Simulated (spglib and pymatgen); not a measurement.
```
CELL_PARAMETERS angstrom
      0.00000     5.33247     5.33247
      5.33247     0.00000     5.33247
      5.33247     5.33247     0.00000
ATOMIC_POSITIONS crystal
  Cs 0.75000 0.75000 0.75000
  Cs 0.25000 0.25000 0.25000
  Na 0.50000 0.50000 0.50000
  Sc 0.00000 0.00000 0.00000
  Cl 0.76473 0.23527 0.23527
  Cl 0.23527 0.76473 0.76473
  Cl 0.23527 0.76473 0.23527
  Cl 0.76473 0.23527 0.76473
  Cl 0.23527 0.23527 0.76473
  Cl 0.76473 0.76473 0.23527
```

Problem. Compute the reciprocal basis b1, b2, b3 (a_i·b_j = 2π δ_ij).

Solution. rows in 1/Å:
```
-0.5891   0.5891   0.5891
 0.5891  -0.5891   0.5891
 0.5891   0.5891  -0.5891
```

Zone volume 0.8179 Å⁻³.

Problem. How many irreducible k-points remain of a Γ-centred 8×8×8 mesh, with time reversal?

Solution. 29 of 512.

The structure is the DFT-relaxed one (GGA, GGA+U or r2SCAN) of Materials Project entry mp-1111433. By spglib and pymatgen, symprec 0.01 Å.
